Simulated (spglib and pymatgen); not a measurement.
```cif
data_K8S16W4
_chemical_formula_sum 'K8 W4 S16'
_space_group_name_H-M_alt 'Pnma'
_space_group_IT_number 62
_space_group_name_Hall '-P 2ac 2n'
_cell_length_a 9.35552
_cell_length_b 6.96600
_cell_length_c 12.35210
_cell_angle_alpha 90.000
_cell_angle_beta 90.000
_cell_angle_gamma 90.000
loop_
_atom_site_label
_atom_site_type_symbol
_atom_site_symmetry_multiplicity
_atom_site_Wyckoff_symbol
_atom_site_fract_x
_atom_site_fract_y
_atom_site_fract_z
_atom_site_occupancy
K1 K 4 c 0.46278 0.25000 0.33112 1
K2 K 4 c 0.14987 0.25000 0.60048 1
W1 W 4 c 0.24050 0.25000 0.92748 1
S1 S 8 d 0.16167 0.00342 0.35376 1
S2 S 4 c 0.00856 0.25000 0.89809 1
S3 S 4 c 0.28923 0.25000 0.10125 1
```

List the strongest reflections for Cu Kα radiation (λ = 1.54184 Å).

Simulated powder pattern, Cu Kα, λ = 1.54184 Å (kinematic, ideal powder, no thermal factors, no anomalous dispersion; the 30 strongest lines at most, above 1 %, up to 2θ = 90°):

| 2θ (°) | I/Imax (%) | hkl |
|---|---|---|
| 14.34 | 16 | (002) |
| 14.60 | 13 | (011) |
| 17.20 | 44 | (102) |
| 17.42 | 100 | (111) |
| 18.97 | 27 | (200) |
| 23.86 | 15 | (202) |
| 24.02 | 12 | (211) |
| 25.12 | 40 | (013) |
| 25.58 | 29 | (020) |
| 28.91 | 14 | (004) |
| 29.44 | 11 | (022) |
| 31.67 | 16 | (213) |
| 32.28 | 36 | (311) |
| 32.87 | 9.8 | (221) |
| 35.26 | 14 | (222) |
| 38.67 | 8.2 | (015) |
| 39.90 | 7.9 | (115) |
| 40.20 | 13 | (124) |
| 40.70 | 14 | (131)+(410) |
| 41.14 | 8.6 | (304) |
| 44.81 | 8.8 | (033) |
| 46.52 | 8.4 | (413) |
| 46.79 | 11 | (420) |
| 49.07 | 15 | (324)+(233) |
| 49.49 | 11 | (331) |
| 51.08 | 8.8 | (511) |
| 51.57 | 7.8 | (026) |
| 52.55 | 8.3 | (040) |
| 55.44 | 10 | (226) |
| 57.90 | 11 | (522) |

The structure is the DFT-relaxed one (GGA, GGA+U or r2SCAN) of Materials Project entry mp-1211879. By spglib and pymatgen, symprec 0.01 Å.
